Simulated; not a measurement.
Job for the program: R-PBE/def2-TZVPP on CH6SiSn (SMILES [CH3][Sn][SiH3]), a point of a torsion scan. Elements past Kr take the def2 small-core potentials; no spin–orbit coupling.

Input for the program:
```yaml
crystal:
  periodic: [false, false, false]
  atoms:
    - {symbol: C, position_ang: [1.80813722, -0.10388612, 0.09330092]}
    - {symbol: Sn, position_ang: [0.42933586, 0.86964832, -1.40115654]}
    - {symbol: Si, position_ang: [-1.71241450, 0.15038180, -0.08398167]}
    - {symbol: H, position_ang: [1.59981924, -1.16971885, 0.18243223]}
    - {symbol: H, position_ang: [2.86157518, -0.00240057, -0.16707048]}
    - {symbol: H, position_ang: [1.67895505, 0.32657030, 1.08592757]}
    - {symbol: H, position_ang: [-1.64199066, 0.24171621, 1.38401312]}
    - {symbol: H, position_ang: [-2.11739444, -1.24631295, -0.32767331]}
    - {symbol: H, position_ang: [-2.93422190, 0.91119257, -0.40752696]}
basis:
  gaussian:
    orbitals: def2-TZVPP
hamiltonian:
  xc: {name: PBE}
scf: {lower_state_search: off}
```

Program output:

```
WARN dft: RAYON_NUM_THREADS=1 ignored (pool sized by the plan → 1); use --threads N
Functional definition: PBE
these checks for a lower state are left out or cut short: stability, starts, cluster_reference, orbital_swaps, neighbouring_geometries, increment
integrals: 0.12 GiB planned
1210 factors; their error is unknown
mean field: 0.82 GiB planned
mean field evaluation 1: about -14825.6691 eV, gradient 7.0e1 eV
mean field evaluation 2: about -14754.7529 eV, gradient 1.3e2 eV
mean field evaluation 4: about -14837.7601 eV, gradient 1.2e1 eV
mean field evaluation 8: about -14838.0888 eV, gradient 1.0e-1 eV
mean field evaluation 16: about -14838.0596 eV, gradient 8.8e-4 eV
mean field -14838.05961910 eV, -545.2886334040 hartree, gradient 1.8e-6 eV, S^2 0.000000; 0 other end points of the search recorded, 0 dependent functions left out
reference -14838.05966512 eV, -545.2886350949 hartree; 24, 24 occupied and 183, 183 virtual orbitals, 1210 factors
Total energy: -14838.05966512 eV, -545.2886350949 hartree
Checks for a lower state left out: stability, starts, cluster_reference, orbital_swaps, neighbouring_geometries, increment
```

The run converged.

Cost: around 2.8 core-seconds (rough).
